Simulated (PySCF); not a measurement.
Gas-phase reaction: Ga₂H₆ + 3 F₂ ⇌ Ga₂F₆ + 6 H

Energies from PySCF, thermal terms from the rigid-rotor harmonic-oscillator model, ideal gas at 1 bar. † marks an energy on the PBE0/def2-TZVP geometry and frequencies; other levels use their own. Open shells (unrestricted): H (multiplicity 2); the rest are closed-shell singlets. B3LYP is the form with VWN-RPA correlation. Ga: all electrons, no relativistic terms. Ga₂H₆, Ga₂F₆: computed as isolated molecules; such fragments, hydroxides, amides, oligomers or adducts are transient or little studied in the gas.

ωB97M-V/def2-TZVP† gives ΔH°(298 K) = -801 kJ.

**Question.** What do r2SCAN/def2-TZVP†, B3LYP/def2-TZVP†, PBE/def2-SVP give?

**Answer.** r2SCAN/def2-TZVP†: -811 kJ; B3LYP/def2-TZVP†: -752 kJ; PBE/def2-SVP: -757 kJ. For scale, ΔH°(298 K) is -801 kJ at this level, -808 kJ at ωB97X-V/def2-TZVP†, and runs from -1298 to -653 kJ over the 18 levels computed.
